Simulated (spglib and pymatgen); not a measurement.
Space group P4/nmm, origin choice 1 (No. 129); a = 3.561 Å, b = 3.561 Å, c = 6.326 Å, α = 90.00°, β = 90.00°, γ = 90.00°

| atom | site | symmetry | x | y | z |
|---|---|---|---|---|---|
| Cr | 2c | 4mm | 0.5000 | 0.0000 | 0.3334 |
| Cr | 2a | -4m2 | 0.0000 | 0.0000 | 0.0000 |
| As | 2c | 4mm | 0.0000 | 0.5000 | 0.2807 |

Q: Do the factor-group analysis of the Γ-point phonons.

A: Point group 4/mmm, 6 atoms in the primitive cell, 18 modes. Γ = 2A1g + B1g + 3Eg + 3A2u + 3Eu. Acoustic: A2u + Eu. IR active: 2A2u + 2Eu. Raman active: 2A1g + B1g + 3Eg. Silent: none. (Labels as in phonopy's character tables, standard setting.)

Structure: Materials Project mp-20552, relaxed with DFT. (spglib and pymatgen; tolerance 0.01 Å.)
